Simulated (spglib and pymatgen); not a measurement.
**Li₆Br₃N in Fm-3m**

```cif
data_Br12Li24N4
_chemical_formula_sum 'Li24 Br12 N4'
_space_group_name_H-M_alt 'Fm-3m'
_space_group_IT_number 225
_space_group_name_Hall '-F 4 2 3'
_cell_length_a 9.04462
_cell_length_b 9.04462
_cell_length_c 9.04462
_cell_angle_alpha 90.000
_cell_angle_beta 90.000
_cell_angle_gamma 90.000
loop_
_atom_site_label
_atom_site_type_symbol
_atom_site_symmetry_multiplicity
_atom_site_Wyckoff_symbol
_atom_site_fract_x
_atom_site_fract_y
_atom_site_fract_z
_atom_site_occupancy
Li1 Li 24 e 0.00000 0.00000 0.28755 1
Br1 Br 8 c 0.25000 0.25000 0.25000 1
Br2 Br 4 a 0.00000 0.00000 0.00000 1
N1 N 4 b 0.50000 0.50000 0.50000 1
```

Q: What layers does a cut along (211) meet, and what is the surface unit cell?

A: Surface mesh 6.396 Å × 15.666 Å, angle 90.0°, area 100.19 Å². The stacking repeats (up to a lateral shift) every 1.846 Å. Layers (atoms within 0.1 Å grouped), per mesh:

```csv
layer,height (Å),atoms,gap to next (Å)
1,0.00,Li,0.28
2,0.28,Br3 N,0.28
3,0.55,Li,0.51
4,1.06,Li2,0.28
5,1.34,Li2,0.51
```

The structure is the DFT-relaxed one (GGA, GGA+U or r2SCAN) of Materials Project entry mp-27508. Worked out with spglib and pymatgen to 0.01 Å.
